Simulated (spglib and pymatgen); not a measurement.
## DyZn$_{12}$: a form to analyse

Space group I4/mmm (No. 139); a = b = 8.767 Å, c = 5.101 Å, α = β = γ = 90.00°

| atom | site | symmetry | x | y | z |
|---|---|---|---|---|---|
| Dy | 2a | 4/mmm | 0.0000 | 0.0000 | 0.0000 |
| Zn | 8f | ..2/m | 0.2500 | 0.2500 | 0.2500 |
| Zn | 8i | m2m. | 0.0000 | 0.3538 | 0.0000 |
| Zn | 8j | m2m. | 0.0000 | 0.2167 | 0.5000 |

Question: Which reflections appear in the electron diffraction pattern down [211]?

Answer: one of each Friedel pair, out to 0.82 1/Å (kinematic intensities, thin crystal, no double diffraction; above 0.5 % of the strongest):

| hkl | g (1/Å) | d (Å) | I (%) |
|---|---|---|---|
| 0 1 -1 | 0.227 | 4.409 | 0.7 |
| 0 2 -2 | 0.454 | 2.205 | 100 |
| 2 -3 -1 | 0.456 | 2.195 | 68 |
| 2 -2 -2 | 0.508 | 1.970 | 68 |
| 2 -4 0 | 0.510 | 1.960 | 34 |
| 2 -1 -3 | 0.641 | 1.560 | 2.5 |
| 2 -5 1 | 0.645 | 1.551 | 2.9 |
| 0 3 -3 | 0.680 | 1.470 | 21 |
| 2 -6 2 | 0.821 | 1.218 | 8.1 |

Structure: Materials Project mp-1104551, relaxed with DFT. By spglib and pymatgen, symprec 0.01 Å.
